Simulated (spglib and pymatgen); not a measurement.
Simulated powder pattern, Fe Kα, λ = 1.93735 Å (kinematic, ideal powder, no thermal factors, no anomalous dispersion; the 14 strongest lines at most, above 1 %, up to 2θ = 90°):

```tsv
2θ (°)	I/Imax (%)
20.27	30
23.39	11
39.19	13
39.31	6.6
41.00	33
41.21	33
47.83	100
69.65	10
69.96	40
70.25	9.8
84.26	9.5
84.68	9.4
88.91	10
89.47	10
```

Problem. Which structure gives this pattern?
A. Ca3SiO, Imma (No. 74), a = 6.6504 Å, b = 9.4098 Å, c = 6.6695 Å, α = β = γ = 90.00°
B. Ca3CdO4, Cmmm (No. 65), a = 6.7344 Å, b = 9.5584 Å, c = 3.3923 Å, α = β = γ = 90.00°
C. CaH2O2, P-3m1 (No. 164), a = b = 3.5793 Å, c = 4.8214 Å, α = β = 90.00°, γ = 120.00°
D. Ca4Bi2O, I4/mmm (No. 139), a = b = 4.7532 Å, c = 16.5379 Å, α = β = γ = 90.00°

Solution. B, Ca3CdO4, Cmmm (No. 65), a = 6.7344 Å, b = 9.5584 Å, c = 3.3923 Å, α = β = γ = 90.00°

Other candidates: CaH2O2, DFT-relaxed, Materials Project mp-23879; Ca3SiO, DFT-relaxed, Materials Project mp-1205330; Ca4Bi2O, DFT-relaxed, Materials Project mp-551873.

Coordinates from mp-755287 of the Materials Project (computed, not measured). Analysis: spglib and pymatgen, 0.01 Å.
